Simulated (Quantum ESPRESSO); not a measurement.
NaMgClF$_{2}$, space group P4/mmm (No. 123):

```yaml
crystal:
  lattice:
    - [3.95844, 0.00000, 0.00000]
    - [0.00000, 3.95844, 0.00000]
    - [0.00000, 0.00000, 5.14490]
  atoms:
    - { symbol: Na, position: [0.00000, 0.00000, 0.00000] }
    - { symbol: Mg, position: [0.50000, 0.50000, 0.50000] }
    - { symbol: Cl, position: [0.50000, 0.50000, 0.00000] }
    - { symbol: F, position: [0.00000, 0.50000, 0.50000] }
    - { symbol: F, position: [0.50000, 0.00000, 0.50000] }
```
The cell was made here from a computed Materials Project entry: one of 3 F replaced by Cl, cell and atoms relaxed (PBE without dispersion, pw.x of a modified build of Quantum ESPRESSO, symmetry kept). The parent is NaMgF3 in Pm-3m; whether this form has been observed was not checked. The swapped cell is a model, not a known phase. Stability against distortions was not tested.

```csv
site,Wyckoff letter,site symmetry
Na,a,4/mmm
Mg,d,4/mmm
Cl,c,4/mmm
F,e,mmm
```

Cores are frozen. Against all-electron runs on small test molecules, this scheme's |Vzz| missed by −3 to −9 % on Cl, −6 to +4 % (−29 % in KF) on F. Na, Mg had no test against all-electron runs.

Q: Where does symmetry force the field gradient to vanish or to be axial, and what does a PBE PAW density (pw.x of Quantum ESPRESSO, JTH datasets) with the all-electron reconstruction of Petrilli and co-workers give?

A: 
| site | by symmetry | Vzz (a.u.) | η_Q |
|---|---|---|---|
| Na | axial, η = 0 (an axis of order 3 or more) | 0.090 | 0.00 |
| Mg | axial, η = 0 (an axis of order 3 or more) | 0.326 | 0.00 |
| Cl | axial, η = 0 (an axis of order 3 or more) | 0.293 | 0.00 |
| F | η is free | 0.560 | 0.53 |
